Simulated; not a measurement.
One thermal frame of Li2O (antifluorite type), a model cell with F and charge-balancing vacancies on random sites, cell Li60O28F4, started from the crystal [in the run: it stayed crystalline; mean temperature 686 K (target 700 K); density 1.83 g/cm³, volume +8 % from the start crystal's], 700 K, computed (plane waves, PAW) at several levels on the same positions and k-sampling (Γ only); no spin polarisation or spin-orbit coupling.

Warnings of the HSE06 run: stress exchange threshold loose, stress scf threshold loose. 

The frame comes from MD with PBE. The base level is PBE (cutoff 420 eV), whose static pressure on this k-sampling is -1.0 GPa. On the run's last frame a denser k-mesh moved the forces by 0.003 eV/Å rms, the static pressure by -0.02 GPa and the free energy by -1 meV/atom, which is about how far such values are converged. That check is the base level's; hybrids converge more slowly with the size of the cell. Differences between levels on one k-sampling err less than the absolute values. Cutoffs of the other levels: 500 eV for r2SCAN, the files' default (420 eV for most) otherwise. Volume per atom 9.29 Å³.

```tsv
level	static pressure less the base's (GPa)	rms force change from the base (eV/Å)	gap at the supercell's Γ (eV)	cost
PBE	0	0	3.40	(base)
r2SCAN	___	0.02	3.95	(not compared)
HSE06	___	___	___	(not compared)
```

**Question.** Some entries are withheld; supply them.

**Answer.** 
- r2SCAN, static pressure less the base's (GPa): -2.3
- HSE06, static pressure less the base's (GPa): -2.6
- HSE06, rms force change from the base (eV/Å): 0.04
- HSE06, gap at the supercell's Γ (eV): 4.89

The program is an electronic-structure code.
